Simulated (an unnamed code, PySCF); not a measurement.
Reaction (SMILES): C[Si](F)(F)F [trifluoro(methyl)silane] -> [CH3] (CH3) + F[Si](F)F (the C-Si bond at the site shown breaks; other sites are not compared here)
Geometries: B3LYP-D3(BJ)/def2-TZVP minima from the unnamed code. Frequencies are from the unnamed code or PySCF.
Geometry of the first species:
```xyz
8

Si     0.0359     0.0000    -0.0011
F      0.6098     1.3926    -0.4934
F      0.5927    -1.1086    -0.9871
F      0.6652    -0.2858     1.4249
C     -1.7960     0.0018     0.0534
H     -2.2085     0.2000    -0.9369
H     -2.1581     0.7710     0.7369
H     -2.1700    -0.9647     0.3943
```
Charge 0, spin multiplicity 1.

Wanted: bond dissociation energy (enthalpy at 298 K, with B3LYP-D3(BJ) rigid-rotor harmonic-oscillator terms), in kcal/mol. Valence correlation only, unless marked. UHF or UKS for open shells. Spin-orbit coupling is left out. Non-relativistic. CBS(X,Y): correlation extrapolated as X^-3; Hartree-Fock from the larger set. [CCSD(T)-MP2]/basis is that difference in the basis named.

Level to compare with: RI-MP2/CBS(cc-pV(T+d)Z,cc-pV(Q+d)Z)+[CCSD(T)-MP2]/cc-pV(T+d)Z (unnamed code), 103.5 kcal/mol. It is a level with limits of its own, and the differences hold the functionals' basis error too.

**Question.** Rank these functionals by how close they come to RI-MP2/CBS(cc-pV(T+d)Z,cc-pV(Q+d)Z)+[CCSD(T)-MP2]/cc-pV(T+d)Z, closest first: PBE/def2-TZVPD (unnamed code); B97M-V/def2-TZVPD (unnamed code); SVWN5/def2-TZVPD (unnamed code).

**Answer.** B97M-V/def2-TZVPD (meta-GGA with VV10, 102.4 kcal/mol, difference -1.1), PBE/def2-TZVPD (GGA, 96.2 kcal/mol, difference -7.3), SVWN5/def2-TZVPD (LDA, 113.0 kcal/mol, difference 9.5)
